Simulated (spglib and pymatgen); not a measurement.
An unreduced description of a crystal follows.

```yaml
crystal:
  lattice:
    - [1.40755, 0.86662, 3.97724]
    - [-4.98224, -2.45311, 0.95087]
    - [2.54002, -2.55196, -4.33363]
  atoms:
    - { symbol: Al, position: [0.03617, 0.51237, 0.31544] }
    - { symbol: H, position: [0.09622, 0.57242, 0.66732] }
    - { symbol: H, position: [0.09622, 0.22054, 0.31544] }
    - { symbol: H, position: [0.67988, 0.80420, 0.66732] }
    - { symbol: H, position: [0.39246, 0.22054, 0.96356] }
    - { symbol: H, position: [0.97612, 0.80420, 0.31544] }
    - { symbol: H, position: [0.97612, 0.45232, 0.96356] }
    - { symbol: La, position: [0.53617, 0.01237, 0.31544] }
```

Task: Find the space group, the conventional cell and the occupied Wyckoff positions.

Result: Trigonal, point group -3m, Pearson symbol hR8; the primitive cell holds 8 atoms. Sites, in one of the equivalent choices of origin:

Space group R-3m, hexagonal axes (No. 166); a = 6.516 Å, b = 6.516 Å, c = 6.291 Å, α = 90.00°, β = 90.00°, γ = 120.00°

| atom | site | symmetry | x | y | z |
|---|---|---|---|---|---|
| La | 3b | -3m | 0.0000 | 0.0000 | 0.5000 |
| Al | 3a | -3m | 0.0000 | 0.0000 | 0.0000 |
| H | 18h | .m | 0.1173 | 0.2346 | 0.1745 |

Structure: Materials Project mp-1079283, relaxed with DFT. By spglib and pymatgen, symprec 0.01 Å.
